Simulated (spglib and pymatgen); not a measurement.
Film: NbIr, Pmma (No. 51), a = 13.8170 Å, b = 2.8697 Å, c = 4.8590 Å, α = β = γ = 90.00°.

Substrate: AlN, P6₃mc (No. 186), a = b = 3.1286 Å, c = 5.0170 Å, α = β = 90.00°, γ = 120.00°; face (001).

Question: How well do low-index faces of NbIr match AlN (001)? Give a small common cell within about 3 % in length and 1 % in angle.

Answer: One answer among several that fit: lattice matching after Zur and McGill, cells up to 250 Å², about 3 % in length and 1 % in angle, strain as put on the film; geometry alone, chemistry at the interface ignored.

```csv
film face,film meshes,substrate meshes,area (Å²),side 1 (Å),side 2 (Å),angle (°),strain 1 (%),strain 2 (%)
(100),16,26,220.4,11.28,19.54,90.0,-1.7,+0.5
(010),none,–,–,–,–,–,–,–
(001),none,–,–,–,–,–,–,–
(110),none,–,–,–,–,–,–,–
```

AlN: Coordinates from mp-661 of the Materials Project (computed, not measured).

Coordinates from mp-1095683 of the Materials Project (computed, not measured). (spglib and pymatgen; tolerance 0.01 Å.)
